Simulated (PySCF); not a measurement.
Gas-phase reaction: AlH3 + 2 Al(CH3)3 ⇌ 3 AlH(CH3)2

Computed with PySCF and rigid-rotor harmonic-oscillator thermochemistry at 1 bar. † marks an energy on the PBE0/def2-TZVP geometry and frequencies. All species are closed-shell singlets. AlH3, AlH(CH3)2: computed as isolated molecules; such fragments, hydroxides, amides, oligomers or adducts are transient or little studied in the gas.

PBE0/def2-QZVP† gives ΔH°(298 K) = -4 kJ.

**Question.** What do ωB97X-V/def2-TZVP†, ωB97M-V/def2-TZVP†, M06-2X/def2-TZVP† give?

**Answer.** ωB97X-V/def2-TZVP†: -1 kJ; ωB97M-V/def2-TZVP†: -1 kJ; M06-2X/def2-TZVP†: -2 kJ. For scale, ΔH°(298 K) is -4 kJ at this level, -1 kJ at ωB97M-V/def2-TZVP†, and runs from -5 to 0 kJ over the 18 levels computed.
